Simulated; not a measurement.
Some atoms of an NVE trajectory of SiC (zinc blende; 3C polytype), cell Si32C32, started from the crystal [in the run: it stayed crystalline; mean temperature 293 K (target 300 K); density 3.20 g/cm³]; time step 1.0 fs, velocity Verlet. All values below come from r2SCAN (plane waves, PAW). On the run's last frame a denser k-mesh moved the forces by 0.026 eV/Å rms, the static pressure by -0.18 GPa and the free energy by -61 meV/atom, which is about how far such values are converged.

| atom | mass (u) | x y z (Å) | v (Å/fs) | F (eV/Å) |
|---|---|---|---|---|
| Si5 | 28.085 | 0.03913 -0.09247 0.08125 | -0.001591 0.000711 -0.000801 | -0.4187 -1.5593 -0.0922 |
| Si6 | 28.085 | 0.04959 2.08830 2.18462 | 0.003095 -0.004625 0.001218 | -0.1824 0.6167 0.1695 |
| C10 | 12.011 | 1.09904 3.19120 5.49559 | -0.000643 -0.002903 -0.002115 | 0.5788 -0.6384 -0.2200 |
| C20 | 12.011 | 3.31281 7.51336 3.42691 | 0.001495 0.004190 0.006098 | -0.0927 1.0054 -0.7005 |
| C27 | 12.011 | 3.26516 5.32560 5.52394 | 0.003816 -0.004184 0.004307 | 0.1853 0.2469 0.8246 |
| Si54 | 28.085 | 4.38824 6.44185 2.32878 | -0.001309 -0.004307 -0.000334 | 0.1411 -0.0097 -1.4487 |

Problem. Give their positions one step later.

Solution. x' = x + vΔt + FΔt²/(2m), with 1 eV/(Å·u) = 0.0096485 Å/fs².
```json
[
 {"atom": "Si5", "x' y' z' (Å)": "0.03746 -0.09202 0.08044"},
 {"atom": "Si6", "x' y' z' (Å)": "0.05265 2.08378 2.18587"},
 {"atom": "C10", "x' y' z' (Å)": "1.09863 3.18805 5.49339"},
 {"atom": "C20", "x' y' z' (Å)": "3.31427 7.51795 3.43273"},
 {"atom": "C27", "x' y' z' (Å)": "3.26905 5.32152 5.52858"},
 {"atom": "Si54", "x' y' z' (Å)": "4.38695 6.43754 2.32820"}
]
```
